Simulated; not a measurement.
## 5-layer 2H-HfCl2 (2H stacking) in a perpendicular field

Aim: how the 5-layer 2H-HfCl2 (2H stacking) screens a field along its normal, and what the field does to its bands. A positive field points along +c.

Calculated with an electronic-structure code; plane-wave DFT, PBE-D3(BJ), built-in PAW.

## 1. Set-up

The cell holds 15 atoms: 10 Cl and 5 Hf. Cell: a = 3.561 Å, b = 3.561 Å, c = 90.842 Å, α = 90.0°, β = 90.0°, γ = 120.0°. Regions: layer 1: 2H-HfCl2, 3 atoms (2 Cl and 1 Hf); layer 2: 2H-HfCl2, 3 atoms (2 Cl and 1 Hf); layer 3: 2H-HfCl2, 3 atoms (2 Cl and 1 Hf); layer 4: 2H-HfCl2, 3 atoms (2 Cl and 1 Hf); layer 5: 2H-HfCl2, 3 atoms (2 Cl and 1 Hf). Vacuum lies along c.

Structure file:

```cif
data_structure
_symmetry_space_group_name_H-M 'P 1'
_symmetry_Int_Tables_number 1
_cell_length_a 3.5607
_cell_length_b 3.5607
_cell_length_c 90.8423
_cell_angle_alpha 90.000
_cell_angle_beta 90.000
_cell_angle_gamma 120.000
_cell_volume 997.45
loop_
_atom_site_label
_atom_site_type_symbol
_atom_site_fract_x
_atom_site_fract_y
_atom_site_fract_z
_atom_site_occupancy
Cl1 Cl 0.33333 0.66667 0.33520 1
Hf2 Hf 0.00000 0.00000 0.35451 1
Cl3 Cl 0.33333 0.66667 0.37382 1
Cl4 Cl 0.00000 0.00000 0.40794 1
Hf5 Hf 0.33333 0.66667 0.42725 1
Cl6 Cl 0.00000 0.00000 0.44656 1
Cl7 Cl 0.33333 0.66667 0.48069 1
Hf8 Hf 0.00000 0.00000 0.50000 1
Cl9 Cl 0.33333 0.66667 0.51931 1
Cl10 Cl 0.00000 0.00000 0.55344 1
Hf11 Hf 0.33333 0.66667 0.57275 1
Cl12 Cl 0.00000 0.00000 0.59206 1
Cl13 Cl 0.33333 0.66667 0.62618 1
Hf14 Hf 0.00000 0.00000 0.64549 1
Cl15 Cl 0.33333 0.66667 0.66480 1
```

## 2. Relaxation

The starting cell is a guess, so the in-plane lattice and the atoms are relaxed first, with the slab cut off from its images along the normal.

Contents of input.yaml:

```yaml
crystal:
  lattice:
    - [3.5607, 0.0, 0.0]
    - [-1.78035, 3.0836566553, 0.0]
    - [0.0, 0.0, 90.8422673026]
  atoms:
    - { symbol: Cl, position: [0.3333333333, 0.6666666667, 0.3351963893] }
    - { symbol: Hf, position: [0.0, 0.0, 0.3545070779] }
    - { symbol: Cl, position: [0.3333333333, 0.6666666667, 0.3738177664] }
    - { symbol: Cl, position: [0.0, 0.0, 0.4079428504] }
    - { symbol: Hf, position: [0.3333333333, 0.6666666667, 0.427253539] }
    - { symbol: Cl, position: [0.0, 0.0, 0.4465642275] }
    - { symbol: Cl, position: [0.3333333333, 0.6666666667, 0.4806893115] }
    - { symbol: Hf, position: [0.0, 0.0, 0.5] }
    - { symbol: Cl, position: [0.3333333333, 0.6666666667, 0.5193106885] }
    - { symbol: Cl, position: [0.0, 0.0, 0.5534357725] }
    - { symbol: Hf, position: [0.3333333333, 0.6666666667, 0.572746461] }
    - { symbol: Cl, position: [0.0, 0.0, 0.5920571496] }
    - { symbol: Cl, position: [0.3333333333, 0.6666666667, 0.6261822336] }
    - { symbol: Hf, position: [0.0, 0.0, 0.6454929221] }
    - { symbol: Cl, position: [0.3333333333, 0.6666666667, 0.6648036107] }
  periodic: [true, true, false]
kpoints:
  mp_grid: { grid: [12, 12, 1] }
hamiltonian:
  xc: pbe
  dispersion: d3bj
scf:
  occupations: { method: fermi_dirac, width: 0.05 }
  convergence: { dr2_threshold: 1.0e-09 }
relax:
  f_tol: 0.004
  max_steps: 90
  cell: {}
output:
  write_potential: true
  write_density: true
  volumetric_format: npy
```

Command:

```
$ dft run input.yaml --threads 4 --pin off --max-ram 16384MiB --backend cpu --events-out ev --progress --plain --runs-dir out
```

Numbers of over 12 decimals in the logs are rounded to 6 here.

Output:

```text
Warning: relax.cell: scf.convergence.dr2_threshold = 1e-9 eV is looser than the 9.40212089977e-11 eV advised for a relaxation that steers and ends on the stress (1e-10 eV for each atom of the cell: 15, times the square of relax.cell.stress_2d_tol = 0.05 N/m over 39.9 Å (the atoms' height at the walk's start and 5 Å past either face), 1.252e-2 GPa, over a crystal's default 0.05). What an SCF threshold leaves in a stress goes as its square root, and in the free energy as the threshold itself, and one threshold admits the most on a small cell: [figures from the program's tests cut] Set scf.convergence.dr2_threshold to 9.40212089977e-11 eV or tighter. [rest of the remark cut]
Engine: dft, aarch64-unknown-linux-gnu
Pseudopotentials: kind: paw
Pseudopotential: Cl, paw, valence charge 7, recommended cutoff 420 eV (normal), Cl.paw
Pseudopotential: Hf, paw, valence charge 26, recommended cutoff 420 eV (normal), Hf.paw
Functional definition: PBE
  parameter kappa = 0.804
  parameter beta = 0.066725
  exchange = pbe_x(kappa = kappa, mu = beta*pi^2/3)
  correlation = pbe_c(beta = beta)
Crystal: 15 atoms, lattice volume = 997.446 Å³
Basis set: ecut = 420 eV, 19221 PW (Γ), exchange–correlation on 48×48×1250 points (8 copies of the dense FFT grid, shifted against one another)
Bands: 120, of which v1, the nominal top of the filled ones, is band 100 counted from 1 (99 counted from 0)
Symmetry: 12 space group operations
Space group: P-6m2 (ITA 187), of the structure as read, at distance tolerance 1.0e-4 Å
k-points: 19 of 144 (time reversal used)
Non-local potential: Cl, projectors of the file, l = 0: 2, l = 1: 2, l = 2: 2
Non-local potential: Hf, projectors of the file, l = 0: 3, l = 1: 2, l = 2: 2, l = 3: 3
PAW form: soft (Blöchl's): semilocal exchange-correlation on the pseudo side does not see the compensation charge
PAW one-centre angular grid: Cl, 110 points (default); XC on 64 Gauss nodes
PAW one-centre angular grid: Hf, 590 points (default); XC on 64 Gauss nodes
Initial density: superposition of atomic densities (neutral atoms: chi_scale 0, normalization atom), corrected by the library's trained network
Initial wavefunctions: pseudopotential atomic-orbital guess
Functional: x = pbe(κ = 0.804, μ = 0.219515), c = pbe(β = 0.066725)
SCF iter   1: F=—  HF=-89426.412930 eV  |F-HF|=—  |Δ(HF+E_count)|=         —  Δρ=2.56e-3  dr2=8.39e-2  ethr=1.77e-3  ⟨swp⟩=10.5  Hψ=12004  notcnv=0
preconditioner: auto → Resta (q_TF=auto, 2.087 Å⁻¹)  ε∞=2.4  [insulator: Δε(μ)=0.990 eV  Ē_g=12.410 eV  σ=0.050 eV  W_gap=1.00  n_scr=138 (ndim 8)  ℏωp=14.9 eV  f_vac=0.644  D(μ)=0.00/eV (n_scr^D=0)  ε∞_Penn≈2.4  vacuum switching on, ρ_ref=1.1e-2 e/Å³]
SCF iter   2: F=—  HF=-89426.411521 eV  |F-HF|=—  |Δ(HF+E_count)|=   1.41e-3  Δρ=1.25e-3  dr2=1.78e-2  ethr=4.19e-5  ⟨swp⟩=3.1  Hψ=6366  notcnv=0  defer=138
SCF iter   3: F=—  HF=-89426.414362 eV  |F-HF|=—  |Δ(HF+E_count)|=   2.84e-3  Δρ=4.45e-4  dr2=4.31e-3  ethr=8.88e-6  ⟨swp⟩=3.3  Hψ=4640  notcnv=0  defer=138
SCF iter   4: F=—  HF=-89426.413725 eV  |F-HF|=—  |Δ(HF+E_count)|=   6.37e-4  Δρ=1.66e-4  dr2=3.22e-4  ethr=2.16e-6  ⟨swp⟩=3.0  Hψ=4766  notcnv=0  defer=138
SCF iter   5: F=—  HF=-89426.413770 eV  |F-HF|=—  |Δ(HF+E_count)|=   4.43e-5  Δρ=4.59e-5  dr2=2.77e-5  ethr=1.61e-7  ⟨swp⟩=3.2  Hψ=4910  notcnv=0  defer=138
SCF iter   6: F=—  HF=-89426.413677 eV  |F-HF|=—  |Δ(HF+E_count)|=   9.31e-5  Δρ=1.44e-5  dr2=4.23e-6  ethr=1.38e-8  ⟨swp⟩=2.9  Hψ=4784  notcnv=0  defer=138
SCF iter   7: F=—  HF=-89426.413525 eV  |F-HF|=—  |Δ(HF+E_count)|=   1.52e-4  Δρ=7.17e-6  dr2=3.92e-7  ethr=2.11e-9  ⟨swp⟩=3.0  Hψ=4321  notcnv=0  defer=141
SCF iter   8: F=—  HF=-89426.413526 eV  |F-HF|=—  |Δ(HF+E_count)|=   6.89e-7  Δρ=2.29e-6  dr2=1.03e-7  ethr=1.96e-10  ⟨swp⟩=3.2  Hψ=5303  notcnv=0  defer=141
SCF iter   9: F=—  HF=-89426.413526 eV  |F-HF|=—  |Δ(HF+E_count)|=   4.29e-8  Δρ=7.43e-7  dr2=5.08e-9  ethr=5.17e-11  ⟨swp⟩=2.7  Hψ=4480  notcnv=0  defer=141
SCF iter  10: F=-89426.413526 eV  HF=-89426.413526 eV  |F-HF|=7.83e-9  |Δ(HF+E_count)|=   2.31e-9  Δρ=2.65e-7  dr2=7.47e-10  ethr=1.00e-12  ⟨swp⟩=12.1  Hψ=18920  notcnv=0
SCF 1 converged in 10 iterations: F = -89426.413526 eV  dr2 = 7.47e-10
  greatest PAW one-centre occupation: 0.998 electrons in one spin orbital (limit 2), on the Hf atom at site 1 (counted from 0), in its partial waves of l = 3
relax step   1: F+E_penalty+E_count = -89426.41352588 eV  Δ(F+E_penalty+E_count) = +0.000e0 eV  max|allowed force component| = 8.121e-1 eV/Å  Δτ_max = 0.0000 Å  P = -38.513 N/m  Ω = 997.446 Å³  fix = [c, alpha, beta]  reactions: c +0.000 N/m  (10 SCF iters, accepted)
Crystal: 15 atoms, lattice volume = 902.653 Å³
Basis set: ecut = 420 eV, 17715 PW (Γ), exchange–correlation on 48×48×1250 points (8 copies of the dense FFT grid, shifted against one another)
Initial density: handed on by an earlier stage of this run
Initial wavefunctions: those handed on with the density
iter 1 solved again at ethr=6.37e-4 eV; its pass at ethr=3.10e-3 eV (dr2=1.27e0 eV) is discarded
SCF iter   1: F=—  HF=-89428.620918 eV  |F-HF|=—  |Δ(HF+E_count)|=         —  Δρ=5.64e-3  dr2=1.27e0  ethr=6.37e-4  ⟨swp⟩=2.0  Hψ=14518  notcnv=0
preconditioner: auto → Resta (q_TF=auto, 2.122 Å⁻¹)  ε∞=2.5  [insulator: Δε(μ)=1.151 eV  Ē_g=12.800 eV  σ=0.050 eV  W_gap=1.00  n_scr=60 (ndim 8)  ℏωp=15.6 eV  f_vac=0.643  D(μ)=0.00/eV (n_scr^D=0)  ε∞_Penn≈2.5  vacuum switching on, ρ_ref=1.2e-2 e/Å³]
SCF iter   2: F=—  HF=-89428.345541 eV  |F-HF|=—  |Δ(HF+E_count)|=   2.75e-1  Δρ=2.01e-3  dr2=3.48e-2  ethr=6.35e-4  ⟨swp⟩=3.9  Hψ=4312  notcnv=0
SCF iter   3: F=—  HF=-89428.339298 eV  |F-HF|=—  |Δ(HF+E_count)|=   6.24e-3  Δρ=9.31e-4  dr2=8.59e-3  ethr=1.74e-5  ⟨swp⟩=3.1  Hψ=5177  notcnv=0  defer=48
SCF iter   4: F=—  HF=-89428.338558 eV  |F-HF|=—  |Δ(HF+E_count)|=   7.40e-4  Δρ=3.01e-4  dr2=1.05e-3  ethr=4.30e-6  ⟨swp⟩=2.8  Hψ=4207  notcnv=0  defer=48
SCF iter   5: F=—  HF=-89428.338440 eV  |F-HF|=—  |Δ(HF+E_count)|=   1.18e-4  Δρ=1.19e-4  dr2=1.26e-4  ethr=5.26e-7  ⟨swp⟩=3.0  Hψ=5238  notcnv=0  defer=48
SCF iter   6: F=—  HF=-89428.338458 eV  |F-HF|=—  |Δ(HF+E_count)|=   1.87e-5  Δρ=4.39e-5  dr2=1.15e-5  ethr=6.32e-8  ⟨swp⟩=2.9  Hψ=4807  notcnv=0  defer=48
SCF iter   7: F=—  HF=-89428.338291 eV  |F-HF|=—  |Δ(HF+E_count)|=   1.67e-4  Δρ=8.51e-6  dr2=5.98e-7  ethr=5.75e-9  ⟨swp⟩=2.9  Hψ=4737  notcnv=0  defer=48
SCF iter   8: F=—  HF=-89428.338292 eV  |F-HF|=—  |Δ(HF+E_count)|=   4.20e-7  Δρ=3.63e-6  dr2=1.11e-7  ethr=2.99e-10  ⟨swp⟩=3.4  Hψ=5254  notcnv=0  defer=48
[...]
relax step   5: F+E_penalty+E_count = -89428.52949940 eV  Δ(F+E_penalty+E_count) = -3.307e-3 eV  max|allowed force component| = 8.062e-3 eV/Å  Δτ_max = 0.0516 Å  P = -0.036 N/m  Ω = 864.638 Å³  energy of the carried Pulay correction = +3.942e-3 eV  fix = [c, alpha, beta]  reactions: c +0.000 N/m  (9 SCF iters, accepted)
[...]
relax step   6: F+E_penalty+E_count = -89428.53055283 eV  Δ(F+E_penalty+E_count) = -1.053e-3 eV  max|allowed force component| = 1.084e-2 eV/Å  Δτ_max = 0.0573 Å  P = +0.094 N/m  Ω = 864.335 Å³  energy of the carried Pulay correction = +3.952e-3 eV  fix = [c, alpha, beta]  reactions: c +0.000 N/m  (9 SCF iters, accepted)
[...]
relax step   7: F+E_penalty+E_count = -89428.53078885 eV  Δ(F+E_penalty+E_count) = -2.360e-4 eV  max|allowed force component| = 4.812e-3 eV/Å  Δτ_max = 0.0234 Å  P = +0.127 N/m  Ω = 864.452 Å³  energy of the carried Pulay correction = +3.948e-3 eV  fix = [c, alpha, beta]  reactions: c +0.000 N/m  (8 SCF iters, accepted)
[...]
relax step   8: F+E_penalty+E_count = -89428.53080407 eV  Δ(F+E_penalty+E_count) = -1.522e-5 eV  max|allowed force component| = 1.549e-3 eV/Å  Δτ_max = 0.0119 Å  P = -0.090 N/m  Ω = 865.249 Å³  energy of the carried Pulay correction = +3.923e-3 eV  fix = [c, alpha, beta]  reactions: c +0.000 N/m  (8 SCF iters, accepted)
[...]
relax step   9: F+E_penalty+E_count = -89428.53082373 eV  Δ(F+E_penalty+E_count) = -1.966e-5 eV  max|allowed force component| = 9.747e-4 eV/Å  Δτ_max = 0.0030 Å  P = +0.015 N/m  Ω = 864.962 Å³  energy of the carried Pulay correction = +3.932e-3 eV  fix = [c, alpha, beta]  reactions: c +0.000 N/m  (7 SCF iters, accepted)
Initial wavefunctions: pseudopotential atomic-orbital guess (no wavefunctions were taken with the density)
iter 1 solved again at ethr=1.52e-7 eV; its pass at ethr=3.10e-3 eV (dr2=3.03e-4 eV) is discarded
SCF iter   1: F=—  HF=-89428.527725 eV  |F-HF|=—  |Δ(HF+E_count)|=         —  Δρ=4.88e-5  dr2=2.42e-6  ethr=1.52e-7  ⟨swp⟩=6.9  Hψ=24194  notcnv=0
SCF iter   2: F=—  HF=-89428.527003 eV  |F-HF|=—  |Δ(HF+E_count)|=   7.22e-4  Δρ=4.00e-5  dr2=7.66e-6  ethr=1.21e-9  ⟨swp⟩=4.1  Hψ=7278  notcnv=0
SCF iter   3: F=—  HF=-89428.527001 eV  |F-HF|=—  |Δ(HF+E_count)|=   1.38e-6  Δρ=1.79e-5  dr2=7.78e-7  ethr=1.21e-9  ⟨swp⟩=2.8  Hψ=4495  notcnv=0
SCF iter   4: F=—  HF=-89428.527002 eV  |F-HF|=—  |Δ(HF+E_count)|=   5.01e-7  Δρ=6.46e-6  dr2=1.84e-7  ethr=3.89e-10  ⟨swp⟩=3.1  Hψ=5361  notcnv=0
SCF iter   5: F=—  HF=-89428.527002 eV  |F-HF|=—  |Δ(HF+E_count)|=   6.67e-8  Δρ=1.59e-6  dr2=5.08e-9  ethr=9.19e-11  ⟨swp⟩=2.9  Hψ=4531  notcnv=0
SCF iter   6: F=-89428.527002 eV  HF=-89428.527002 eV  |F-HF|=3.73e-9  |Δ(HF+E_count)|=   1.19e-8  Δρ=3.73e-7  dr2=5.62e-10  ethr=1.00e-12  ⟨swp⟩=13.7  Hψ=23230  notcnv=0
SCF 10 converged in 6 iterations: F = -89428.527002 eV  dr2 = 5.62e-10
relax step  10: F+E_penalty+E_count = -89428.52700173 eV  Δ(F+E_penalty+E_count) = +3.822e-3 eV  max|allowed force component| = 1.244e-3 eV/Å  Δτ_max = 0.0000 Å  P = +0.012 N/m  Ω = 864.962 Å³  fix = [c, alpha, beta]  reactions: c +0.000 N/m  stress off target by 1.23e-2 N/m on what of the cell is left free  SCF on the basis re-selected at this cell (its energy is not comparable with the rows above)  (6 SCF iters)
basis re-selected at this cell: Δ(F+E_penalty+E_count) = +3.822e-3 eV, ΔP = -0.003 N/m vs the last step (what re-selecting the basis moved, of the pressure what is left beyond the Pulay correction that the steps carried, after the strain that the cell walked since its last selection, with what the two solves' SCF thresholds leave and, on support functions, any second-order correction that the steps lacked; it is no m [...]
SCF converged after 6 iterations
Free energy (F): -89428.527002 eV
Harris-Foulkes:  -89428.527002 eV  (|F-HF|=3.73e-9)
Internal energy: -89428.526962 eV  (E = F + TS)
E sigma→0 (E₀):  -89428.526982 eV
Entropy (-TS):   -0.000040 eV (-0.003 meV/atom)
Fermi energy:    -3.290819 eV
--- Per-component energies (eV) ---
  E_band       = -3934.258643
  E_kinetic    = 3738.823142
  E_local      = -4602571.173109  (includes V_loc(G=0)·N_el)
  E_nonlocal   = -5938.871470
  E_hartree    = 2298113.356224
  E_xc         = -2573.423411
  E_vxc        = -2555.802909  (∫ρ·V_xc dr)
  E_paw        = -41223.054309  (= ΣΔE_a)
  E_vpaw       = 7166.029543  (= ΣTr[D̂ρ^β])
  E_aug_tail   = 0.000881  (compensation charges beyond the density's cutoff)
  E_ewald      = 2261030.072847
  E_disp       = -4.257757  (pairwise vdW)
  E_smearing   = -0.000040  (= −TS)
  E_closure    = -0.000000  (closes the sum)
  Σ components = -89428.527002   (vs F -89428.527002, Δ=0.00e0)
--- Forces (eV/Å), atoms counted from 1 ---
  atom   1  Cl    -0.00000000    -0.00000000    -0.00082097
  atom   2  Hf     0.00000000     0.00000000    -0.00011243
  atom   3  Cl    -0.00000000    -0.00000000     0.00110584
  atom   4  Cl    -0.00000000     0.00000000    -0.00124366
  atom   5  Hf     0.00000000     0.00000000     0.00002912
  atom   6  Cl    -0.00000000     0.00000000     0.00090877
  atom   7  Cl     0.00000000    -0.00000000    -0.00091502
  atom   8  Hf     0.00000000    -0.00000000     0.00000000
  atom   9  Cl     0.00000000    -0.00000000     0.00091502
  atom  10  Cl    -0.00000000     0.00000000    -0.00090877
  atom  11  Hf     0.00000000     0.00000000    -0.00002912
  atom  12  Cl    -0.00000000     0.00000000     0.00124366
  atom  13  Cl    -0.00000000    -0.00000000    -0.00110584
  atom  14  Hf    -0.00000000    -0.00000000     0.00011243
  atom  15  Cl    -0.00000000    -0.00000000     0.00082097
  max |Σ_I F_I| component: 1.16e-17 eV/Å
--- 2D stress c σ (N/m, compression-positive) ---
        0.012348       0.000000       0.000000
       -0.000000       0.012348       0.000000
        0.000000       0.000000       0.000000
  P = ½ c Tr σ = 0.0123 N/m
--- Band table (eV; the first three rows and the last of 19) ---
  k-point 0: bands = [... 96 lower, -4.6955, -4.5399, -4.3859, -4.2771, -2.3732, -2.3732, -2.3600, -2.3600, ... 16 higher]
  k-point 1: bands = [... 96 lower, -4.6483, -4.5263, -4.4071, -4.3242, -2.4890, -2.4868, -2.4723, -2.4580, ... 16 higher]
  k-point 2: bands = [... 96 lower, -4.5975, -4.5601, -4.5268, -4.5062, -2.7491, -2.6979, -2.6094, -2.5035, ... 16 higher]
  k-point 18: bands = [... 96 lower, -3.7319, -3.7090, -3.6850, -3.6662, -1.6414, -1.5158, -1.3351, -1.1379, ... 16 higher]
  the weakly bound empty levels are not read free of the cell's end (no_gap_told)
--- Relaxed structure (9 steps of the walk, 9 accepted, 1 SCFs on fresh bases) ---
  F+E_penalty+E_count = -89428.52700173 eV   max|allowed force component| = 1.244e-3 eV/Å   (the final SCF, on the basis selected at the relaxed cell)
  cell:  # Å, volume = 864.9622 Å³
    - [3.315807, 0, 0.0]
    - [-1.657904, 2.871573, 0.0]
    - [0.0, 0.0, 90.8422673026]
  atoms:
    - { symbol: Cl, position: [0.333333, 0.666667, 0.337439] }
    - { symbol: Hf, position: [0, -2.0395208157718868e-17, 0.356548] }
    - { symbol: Cl, position: [0.333333, 0.666667, 0.375604] }
    - { symbol: Cl, position: [0, -2.039520815771884e-17, 0.409287] }
    - { symbol: Hf, position: [0.333333, 0.666667, 0.428327] }
    - { symbol: Cl, position: [0, -2.039520815771884e-17, 0.447366] }
    - { symbol: Cl, position: [0.333333, 0.666667, 0.480962] }
    - { symbol: Hf, position: [0.0, -2.039520815771886e-17, 0.500000] }
    - { symbol: Cl, position: [0.333333, 0.666667, 0.519038] }
    - { symbol: Cl, position: [0, -2.039520815771884e-17, 0.552634] }
    - { symbol: Hf, position: [0.333333, 0.666667, 0.571673] }
    - { symbol: Cl, position: [0, -2.039520815771884e-17, 0.590713] }
    - { symbol: Cl, position: [0.333333, 0.666667, 0.624396] }
    - { symbol: Hf, position: [0, -2.0395208157718868e-17, 0.643452] }
    - { symbol: Cl, position: [0.333333, 0.666667, 0.662561] }
```

The job ended after 13 min (4 threads of Arm Neoverse V2, shared host; peak memory 3.2 GiB).

Step by step:

```csv
step,energy less that of the first step (eV),largest force component (eV/Å),volume (Å³)
1,0.0000,0.8121,997.45
2,-1.9248,0.2383,902.65
3,-1.9735,0.3055,835.62
4,-2.1127,0.0397,866.35
5,-2.1160,0.0081,864.64
6,-2.1170,0.0108,864.34
7,-2.1173,0.0048,864.45
8,-2.1173,0.0015,865.25
9,-2.1173,0.0010,864.96
10*,-2.1135,0.0012,864.96
```

Relaxation steps marked * repeat the geometry before them on a plane-wave basis chosen anew for their cell, so energy and pressure can jump there.

The run keeps the 12 symmetry operations that it works with, so distortions that break them were not tested.

```csv
cell as run,before,after,change
a (Å),3.561,3.316,-6.9 %
b (Å),3.561,3.316,-6.9 %
```

The atoms that moved most (Å, along periodic axes as changes of fractional coordinates times the final cell, across vacuum about the mean position):

```csv
atom,dx,dy,dz,length
Cl1,0.000,0.000,0.204,0.204
Cl15,0.000,0.000,-0.204,0.204
Hf14,0.000,0.000,-0.185,0.185
Hf2,0.000,0.000,0.185,0.185
Cl3,0.000,0.000,0.162,0.162
Cl13,0.000,0.000,-0.162,0.162
Cl12,0.000,0.000,-0.122,0.122
Cl4,0.000,0.000,0.122,0.122
```

The lattice constant a goes from 3.561 to 3.316 Å.

[end of part 1 of 2]

[Logs are printed without paths, hosts, clocks, repeated set-up lines and the standing remarks that a program may print on its own settings, such as how far it seeks lower states.]

[Hosts, paths, dates, database ids (printed as entryN), source tags and the programs' standing remarks are cut or masked in the printed files.]

[Maps of the electrostatic potential energy from the program leave out the sawtooth potential of an applied field or a dipole correction, so their vacuum need not be flat; planar profiles and work functions include it.]
